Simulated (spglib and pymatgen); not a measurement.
Li2In2SiSe6 in Cc

Space group Cc (No. 9); a = 12.8698 Å, b = 7.5344 Å, c = 12.8038 Å, α = γ = 90.00°, β = 109.65°

| atom | site | symmetry | x | y | z |
|---|---|---|---|---|---|
| Li | 4a | 1 | 0.2906 | 0.3115 | 0.3422 |
| Li | 4a | 1 | 0.4997 | 0.1001 | 0.0000 |
| In | 4a | 1 | 0.4794 | 0.5940 | 0.1890 |
| In | 4a | 1 | 0.1568 | 0.0666 | 0.9921 |
| Si | 4a | 1 | 0.2253 | 0.2307 | 0.7475 |
| Se | 4a | 1 | 0.4841 | 0.7441 | 0.0051 |
| Se | 4a | 1 | 0.1038 | 0.2319 | 0.3789 |
| Se | 4a | 1 | 0.0378 | 0.2473 | 0.6966 |
| Se | 4a | 1 | 0.2957 | 0.0183 | 0.1972 |
| Se | 4a | 1 | 0.2715 | 0.5218 | 0.1682 |
| Se | 4a | 1 | 0.3006 | 0.7378 | 0.4357 |

Problem. Do the factor-group analysis of the Γ-point phonons.

Solution. Point group m, 22 atoms in the primitive cell, 66 modes. Γ = 33A' + 33A''. Acoustic: 2A' + A''. IR active: 31A' + 32A''. Raman active: 31A' + 32A''. Silent: none. (Labels as in phonopy's character tables, standard setting.)

The structure is the DFT-relaxed one (GGA, GGA+U or r2SCAN) of Materials Project entry mp-1191817. Worked out with spglib and pymatgen to 0.01 Å.
